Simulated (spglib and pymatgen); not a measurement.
```cif
data_Ag6Sn2
_chemical_formula_sum 'Ag6 Sn2'
_space_group_name_H-M_alt 'Pmmn :1'
_space_group_IT_number 59
_space_group_name_Hall 'P 2 2ab -1ab'
_cell_length_a 4.77458
_cell_length_b 6.05643
_cell_length_c 5.21544
_cell_angle_alpha 90.000
_cell_angle_beta 90.000
_cell_angle_gamma 90.000
loop_
_space_group_symop_operation_xyz
  'x, y, z'
  '-x, -y, z'
  'x+1/2, -y+1/2, -z'
  '-x+1/2, y+1/2, -z'
  '-x+1/2, -y+1/2, -z'
  'x+1/2, y+1/2, -z'
  '-x, y, z'
  'x, -y, z'
loop_
_atom_site_label
_atom_site_type_symbol
_atom_site_symmetry_multiplicity
_atom_site_Wyckoff_symbol
_atom_site_fract_x
_atom_site_fract_y
_atom_site_fract_z
_atom_site_occupancy
Ag1 Ag 2 b 0.00000 0.50000 0.32454 1
Ag2 Ag 4 e 0.50000 0.24863 0.16450 1
Sn1 Sn 2 a 0.00000 0.00000 0.33039 1
```

Task: How many optical modes are there at Γ, of which symmetry, and which show in IR and Raman spectra?

Result: Point group mmm, 8 atoms in the primitive cell, 24 modes. Γ = 4Ag + B1g + 3B2g + 4B3g + Au + 4B1u + 4B2u + 3B3u. Acoustic: B1u + B2u + B3u. IR active: 3B1u + 3B2u + 2B3u. Raman active: 4Ag + B1g + 3B2g + 4B3g. Silent: Au. (Labels as in phonopy's character tables, standard setting.)

Coordinates from mp-611 of the Materials Project (computed, not measured). (spglib and pymatgen; tolerance 0.01 Å.)
